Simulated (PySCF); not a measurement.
Gas-phase reaction: 2 GeHF3 + 2 H2 = Ge2H6 + 3 F2

Energies from PySCF, thermal terms from the rigid-rotor harmonic-oscillator model, ideal gas at 1 bar. † marks an energy on the PBE0/def2-TZVP geometry and frequencies; other levels use their own. MP2 freezes the core. 6-31G* has spherical d functions here. All species are closed-shell singlets. B3LYP is the form with VWN-RPA correlation. Ge: all electrons, no relativistic terms. GeHF3: computed as isolated molecules; such fragments, hydroxides, amides, oligomers or adducts are transient or little studied in the gas. MP2 isn't extrapolated to the basis-set limit; its ΔH°(298 K) is 1984.0 kJ in def2-SVP and 2040.2 kJ in def2-TZVPP. The harmonic model lacks anharmonicity and excited electronic states, which grow with temperature; levels with a mode under 35 cm⁻¹ are left out. Internal rotation in Ge2H6 is treated as a harmonic vibration of one conformer, which makes the entropy rough.

```tsv
level	ΔE electronic, kJ	ΔH°(298 K), kJ	ΔS°(298 K), J/K	ΔG°(1400 K), kJ
B3LYP/6-31G*	1820	1822	57	1758
B3LYP/def2-TZVP†	1891	1895	55	1835
BLYP/def2-TZVP†	1824	1828	55	1768
HF/6-31G*	1986	1990	59	1927
HF/def2-TZVP†	2089	2093	55	2033
M06-2X/def2-TZVP†	2071	2075	55	2015
MP2/def2-TZVPP†	2037	2040	55	1980
PBE0/def2-QZVP†	1896	1899	55	1839
r2SCAN/def2-TZVP†	1911	1915	55	1855
LDA/def2-TZVP†	1850	1853	55	1793
ωB97M-V/def2-TZVP†	1915	1919	55	1859
```
ΔH° is lowest at B3LYP/6-31G* and highest at HF/def2-TZVP†. No reference value is set beside these.
